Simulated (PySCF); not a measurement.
Computed IR spectrum (relative IR intensity) of a molecule C3H11ClSi2. Geometry: PBE-D3(BJ)/def2-SVP. Other conformers were not sampled. Method: PBE-D3(BJ)/def2-SVP run with PySCF. Frequencies are harmonic and unscaled.

Lines under 2 % of the strongest are left out, and lines within 2 cm⁻¹ are merged.

| ν (cm⁻¹) | relative intensity |
|---|---|
| 153 | 2.4 |
| 187 | 2.5 |
| 283 | 2.7 |
| 419 | 11 |
| 476 | 13 |
| 485 | 5.8 |
| 509 | 38 |
| 633 | 15 |
| 646 | 3.7 |
| 725 | 34 |
| 762 | 91 |
| 779 | 49 |
| 836 | 100 |
| 901 | 50 |
| 935 | 6.0 |
| 953 | 6.4 |
| 1022 | 18 |
| 1208 | 4.5 |
| 1212 | 11 |
| 1371 | 3.0 |
| 1382 | 5.9 |
| 1425 | 3.5 |
| 1427 | 4.6 |
| 2139 | 53 |
| 2158 | 52 |
| 2166 | 57 |
| 2964 | 6.9 |
| 2968 | 23 |
| 3051 | 14 |
| 3061 | 9.5 |

Q: Which structure fits?
A) C[Si@H](Cl)CC[SiH3]
B) C[Si](C)(C)[SiH2]Cl
C) CC[Si@@](C)([SiH3])Cl
D) [SiH3]CCC[SiH2]Cl

A: C, CC[Si@@](C)([SiH3])Cl
